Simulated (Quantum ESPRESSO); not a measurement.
```
CELL_PARAMETERS angstrom
      0.00000     5.57814     5.57814
      5.57814     0.00000     5.57814
      5.57814     5.57814     0.00000
ATOMIC_POSITIONS crystal
  Rb 0.75000 0.75000 0.75000
  Rb 0.25000 0.25000 0.25000
  Na 0.50000 0.50000 0.50000
  Sc 0.00000 0.00000 0.00000
  Br 0.76158 0.23842 0.23842
  Br 0.23842 0.76158 0.76158
  Br 0.23842 0.76158 0.23842
  Br 0.76158 0.23842 0.76158
  Br 0.23842 0.23842 0.76158
  Br 0.76158 0.76158 0.23842
```
The cell comes from the Materials Project (a computed structure). It is Rb2NaScBr6 in Fm-3m; whether this form has been observed was not checked. Stability against distortions was not tested. The run has no spin polarisation.

A lattice sum over point charges, one formal value an element (Rb +1, Na +1, Sc +3, Br -1), with no Sternheimer factor, costs far less than a self-consistent run. Taken along the main axis of each site's self-consistent tensor, it gives:

```tsv
site	V along that axis, point charges (a.u.)
Br (atoms 5, 6, 7, 8, 9, 10)	0.041
```

Task: How do the values of PBE PAW (JTH datasets; density from pw.x of a modified build of Quantum ESPRESSO, gradients reconstructed from it by a script) compare?

Result: 
| site | Vzz, PAW (a.u.) | PAW over point charges |
|---|---|---|
| Br | 1.348 | 33 |
  Cores are frozen. Against all-electron runs on small test molecules, this scheme's |Vzz| missed by −5 % on Br.
